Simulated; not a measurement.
Subject: the energy of one form of PbO over another. The value is E(A) − E(B), in meV per atom.

A: PbO (Pbcm), 8 atoms in the cell, k-point mesh 8×6×6 on the run's own vectors.
```
PbO
1.0
    0.00000     0.00000    -4.79036
    0.00000    -5.54471     0.00000
   -5.88608     0.00000     0.00000
Pb O
4 4
Direct
  0.25000   0.98924   0.76812
  0.75000   0.01076   0.23188
  0.75000   0.51076   0.76812
  0.25000   0.48924   0.23188
  0.25000   0.08911   0.14005
  0.75000   0.91089   0.85995
  0.75000   0.41089   0.14005
  0.25000   0.58911   0.85995
```

B: PbO (P4/nmm), 4 atoms in the cell, k-point mesh 8×8×6 on the run's own vectors.
```cif
data_O2Pb2
_chemical_formula_sum 'Pb2 O2'
_space_group_name_H-M_alt 'P 1'
_space_group_IT_number 1
_cell_length_a 4.03357
_cell_length_b 4.03357
_cell_length_c 5.00473
_cell_angle_alpha 90.000
_cell_angle_beta 90.000
_cell_angle_gamma 90.000
loop_
_space_group_symop_operation_xyz
  'x, y, z'
loop_
_atom_site_label
_atom_site_type_symbol
_atom_site_fract_x
_atom_site_fract_y
_atom_site_fract_z
_atom_site_occupancy
Pb1 Pb 0.50000 0.00000 0.23732 1
Pb2 Pb 0.00000 0.50000 0.76268 1
O1 O 0.50000 0.50000 0.00000 1
O2 O 0.00000 0.00000 0.00000 1
```

Computed with an electronic-structure code (plane waves, PAW), the program's default PAW set, cutoff 420 eV, 500 eV for r2SCAN. The structures are at rest with PBE+D3(BJ); other levels are single points on them. HSE06 runs on coarser k-point meshes, mended by the PBE difference between the two meshes. Neutral cells; Fermi-Dirac smearing of at most 0.05 eV in the solids, energies taken to zero width. The lattices are those relaxed with PBE+D3(BJ), so at other levels the solids can be strained, which adds to the spread. A dispersion term (D3(BJ), or D4 for r2SCAN) was computed beside these levels and is taken off wherever the name lacks it. Static lattices, no vibrational contributions. No structure search was made; lower ones may exist. Spin-orbit coupling is left out.

Task: What value does r2SCAN give?

Result: 13 meV/atom for A less B, so PbO (P4/nmm) (B) lies lower.

Task: List the value at the remaining levels and say how far they part.

Result: 
```json
[
 {"Functional": "PBE", "value (meV/atom)": "18", "less r2SCAN": "5"},
 {"Functional": "r2SCAN+D4", "value (meV/atom)": "9", "less r2SCAN": "-4"},
 {"Functional": "HSE06", "value (meV/atom)": "22", "less r2SCAN": "9"}
]
```

The levels span 13 meV/atom, from r2SCAN+D4 (9) to HSE06 (22).

The program is an electronic-structure code.
